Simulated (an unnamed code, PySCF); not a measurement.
Noncovalent pair: CHN (SMILES C#N) (first 3 atoms) with AsH3 (SMILES [AsH3]); geometry from B3LYP-D3(BJ)/def2-TZVP, rigid monomers moved along the line of their centres of mass till N2···As4 is 3.06 Å.
(charge 0, multiplicity 1):
```xyz
7

C      0.67961     0.21391    -0.39600
N      1.23491     0.01475     0.58634
H      0.16018     0.39958    -1.30912
As    -0.01412    -0.06220     3.38255
H      1.20877     0.84014     3.47066
H      0.84141    -1.31412     3.24765
H     -0.09380    -0.20594     4.90225
```

Quantity: the interaction energy.

Interaction energies are E(AB) − E(A) − E(B) at the monomers' geometry in the complex; basis-set methods are counterpoise corrected.

Cores are frozen in the correlated methods. Filled d and f shells under p-block atoms count as core. CBS: X⁻³ extrapolation of the correlation energy, Hartree–Fock from the larger set.

Run with the unnamed code (Gaussian orbitals); PySCF for the dispersion terms. Values without a source in brackets are computed.

Costs are ratios of core time to PBE/def2-TZVPPD (roughly 9 s), for whole runs (searches for the state included, and forces where a run took them) on one shared machine, so rough; each difference counts from -2.9 kJ/mol (MP2/CBS(aug-cc-pVDZ, aug-cc-pVTZ) + ΔCCSD(T)/aug-cc-pVDZ, a level with limits of its own).

| level | basis functions | cost | difference (kJ/mol) |
|---|---|---|---|
| PBE/def2-TZVPPD | 196 | ×1 | 3.4 |
| PBE-D3(BJ)/def2-TZVPPD | 196 | ×1 | -0.6 |
| PBE0/def2-TZVPPD | 196 | ×1 | 3.4 |
| PBE0-D3(BJ)/def2-TZVPPD | 196 | ×1 | -0.5 |
| r2SCAN/def2-TZVPPD | 196 | ×2 | 1.9 |
| r2SCAN-D3(BJ)/def2-TZVPPD | 196 | ×2 | 0.5 |
| B3LYP/def2-TZVPPD | 196 | ×2 | 6.8 |
| B3LYP-D3(BJ)/def2-TZVPPD | 196 | ×2 | -0.4 |
| MP2/aug-cc-pVTZ | 243 | ×3 | -1.2 |
| wB97X-V/def2-TZVPPD | 196 | ×3 | 0.3 |
| wB97M-V/def2-TZVPPD | 196 | ×4 | -0.1 |
| CCSD(T)/aug-cc-pVDZ | 118 | ×4 | 2.3 |

The unnamed code is a first-principles code.
